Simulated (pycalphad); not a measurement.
An equivalent pycalphad script:

```python
from pycalphad import Database, equilibrium, calculate, variables as v
import numpy as np
db = Database('COST507.tdb')
comps = ['SN', 'AL', 'VA']
phases = ['BCT_A5', 'FCC_A1', 'LIQUID']
eq = equilibrium(db, comps, phases, {v.X('AL'): 0.096, v.T: np.arange(650, 299, -10), v.P: 101325, v.N: 1}, output=['HM', 'SM'])
```

Computed with pycalphad from the COST 507 light-alloy database (1999), at 1 atm. These are 1990s assessments: newer ones move some temperatures and phases. Amounts are mole fractions of atoms.

Results at three of the temperatures:

```
T = 440.00 K, P = 101325 Pa, N = 1 mol of atoms
G = -22375 J/mol, H = 4063 J/mol, S = 60.08 J/(mol K)  (SER reference)
chemical potentials (J/mol): Sn -23350, Al -13186
phase             fraction      x(Sn)      x(Al)
BCT_A5              0.9079     0.9957     0.0043
FCC_A1              0.0921   7.04e-06     1.0000
```

```
T = 420.00 K, P = 101325 Pa, N = 1 mol of atoms
G = -21187 J/mol, H = 3455 J/mol, S = 58.67 J/(mol K)  (SER reference)
chemical potentials (J/mol): Sn -22116, Al -12435
phase             fraction      x(Sn)      x(Al)
BCT_A5              0.9068     0.9969     0.0031
FCC_A1              0.0932   3.64e-06     1.0000
```

```
T = 350.00 K, P = 101325 Pa, N = 1 mol of atoms
G = -17261 J/mol, H = 1425 J/mol, S = 53.39 J/(mol K)  (SER reference)
chemical potentials (J/mol): Sn -18031, Al -10010
phase             fraction      x(Sn)      x(Al)
BCT_A5              0.9047     0.9992   0.000769
FCC_A1              0.0953   1.98e-07     1.0000
```

Changes of the phase set, refined by bisection:

```
T (°C)  phases above    phases below
------  ------------  --------------
229.2   fcc + liquid  bct (Sn) + fcc
```

FCC_A1 is fcc; BCT_A5 is bct (Sn).
